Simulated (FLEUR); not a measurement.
A self-consistent single point of SiC (P6_3mc, 4 atoms in the cell) with FLEUR.

Method: FLEUR with PBE, all-electron FLAPW (FLEUR), scalar-relativistic valence.

The change in words: lattice scaled by 0.98. Reference geometry:
```
SiC
1.0
    3.07351     0.00000     0.00000
   -1.53676     2.66174     0.00000
    0.00000     0.00000     5.04525
Si C
2 2
Cartesian
  0.00000   1.77449   2.52061
  1.53676   0.88725   5.04323
  0.00000   1.77449   4.41661
  1.53676   0.88725   1.89399
```

Reference input (self-consistent single point, DFT, PBE, all-electron FLAPW (FLEUR), scalar-relativistic valence): Kmax = 4.5 1/bohr; GmaxXC = 15.8 1/bohr; xcFunctional = pbe; jspins = 1; l_soc = F; mode = hist; fermiSmearingEnergy = 0.00073499 Htr; mesh (inpgen div1-3) = 6 6 4; inpgen gamma flag = true; Gmax = 15.8 1/bohr; numbands = 0; maxIterBroyd = 15. This run's input differs from it in these lines:

```diff
@@ -3,5 +3,5 @@
 &input film=f /
-5.8080924263 -0.0000000661 0.0000000000
--2.9040461559 5.0299556218 0.0000000000
-0.0000000000 0.0000000000 9.5341407303
+5.6919305049 0.0000000398 0.0000000000
+-2.8459652869 4.9293563939 0.0000000000
+0.0000000000 0.0000000000 9.3434579157
 1.0
@@ -45,5 +45,5 @@
          <bravaisMatrix>
-            <row-1>    5.8080924263000000    -0.0000000661000000     0.0000000000000000</row-1>
-            <row-2>   -2.9040461559000001     5.0299556218000001     0.0000000000000000</row-2>
-            <row-3>    0.0000000000000000     0.0000000000000000     9.5341407303000008</row-3>
+            <row-1>    5.6919305049000002     0.0000000398000000     0.0000000000000000</row-1>
+            <row-2>   -2.8459652868999998     4.9293563939000000     0.0000000000000000</row-2>
+            <row-3>    0.0000000000000000     0.0000000000000000     9.3434579157000002</row-3>
          </bravaisMatrix>
```

The program printed (abridged):

```
 Iteration:     1   Distance:      26.13183452 me/bohr^3
 Iteration:     2   Distance:      23.40706498 me/bohr^3
 Iteration:     3   Distance:       8.55728117 me/bohr^3
 Iteration:     4   Distance:       5.07932602 me/bohr^3
 Iteration:     5   Distance:       1.10318173 me/bohr^3
   [... 7 lines left out ...]
 Iteration:    13   Distance:       0.00005742 me/bohr^3
 Iteration:    14   Distance:       0.00004667 me/bohr^3
 Iteration:    15   Distance:       0.00001060 me/bohr^3
 Iteration:    16   Distance:       0.00000943 me/bohr^3
 Reset of history
 Run finished successfully
 Stop message:
   Structural relaxation: new displacements generated

[file out, last iteration]
             iter=     17
[...]
          total density-effective poten   -1.0062135265E+03
          total charge density-energy d   -5.2842002515E+01
 Updated energy parameters for spin:           1
[...]
 fermi energy and band-weighting factors:

[...]
FERMIE:
          first approx. to ef    (T=0)  :   0.367420 htr   (energy of the highest occ. eigenvalue)
          number of occ. states  (T=0)  :        168
          first approx. to seigv (T=0)  :   2.225223 htr
          sum of weights of occ. states :   8.000000
          sum of semicore charge        :   0.000000 e
FERHIS:  Fermi-Energy by histogram:
          bandgap                     :   0.079562 htr
   [... lines left out ...]
          charge neutrality (T=0)     :   0.000000    (zero if the highest occ. eigenvalue is "entirely" occupied)
 Direct bandgap for spin            1 :   0.15087314714521499       Htr
 ---->    free energy=                      -656.2992709948 htr
   [... lines left out ...]
      extrapolation for T->0
 ---->    total electron energy=            -656.2992709948 htr
 ***** TOTAL FORCES ON ATOMS *****
 TOTAL FORCE FOR ATOM TYPE=  1  X=  2.846   Y= -1.643   Z=  4.668
                       FX_TOT= 0.000000 FY_TOT= 0.000000 FZ_TOT= 0.000128
 TOTAL FORCE FOR ATOM TYPE=  2  X=  2.846   Y= -1.643   Z= -1.164
                       FX_TOT= 0.000000 FY_TOT= 0.000000 FZ_TOT=-0.000136
```

The run converged in 16 iterations. FLEUR gives forces in its relaxation mode, with a further iteration, so its stop message speaks of a relaxation. Against the reference run the free energy goes up by 44.2 meV/atom, the largest force hardly changes (0.004 to 0.007 eV/Å) and the gap on the mesh goes from 2.273 to 2.165 eV.

The starting cell comes from a database of computed structures (which also holds hypothetical and non-ambient phases and stackings), without a prior relaxation at this level. For this run, on top of that: lattice scaled by 0.98. Values depend on the basis (sphere radii, cutoffs, local orbitals), which need not be converged.
